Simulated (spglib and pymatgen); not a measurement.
Space group Pc (No. 7); a = 5.6650 Å, b = 5.9136 Å, c = 9.9272 Å, α = γ = 90.00°, β = 124.61°

```tsv
atom	site	symmetry	x	y	z
Ca	2a	1	0.2706	0.1955	0.2553
Ca	2a	1	0.4997	0.2475	0.0005
La	2a	1	0.7319	0.6958	0.2455
Ta	2a	1	0.9980	0.2474	0.4985
O	2a	1	0.7561	0.0319	0.9307
O	2a	1	0.2403	0.4706	0.0684
O	2a	1	0.1159	0.1946	0.7291
O	2a	1	0.8867	0.2991	0.2708
O	2a	1	0.3395	0.0704	0.5527
O	2a	1	0.6613	0.4275	0.4486
```

Q: Decompose the zone-centre vibrations into irreducible representations and say which are IR or Raman active.

A: Point group m, 20 atoms in the primitive cell, 60 modes. Γ = 30A' + 30A''. Acoustic: 2A' + A''. IR active: 28A' + 29A''. Raman active: 28A' + 29A''. Silent: none. (Labels as in phonopy's character tables, standard setting.)

Coordinates from mp-1227477 of the Materials Project (computed, not measured). Worked out with spglib and pymatgen to 0.01 Å.
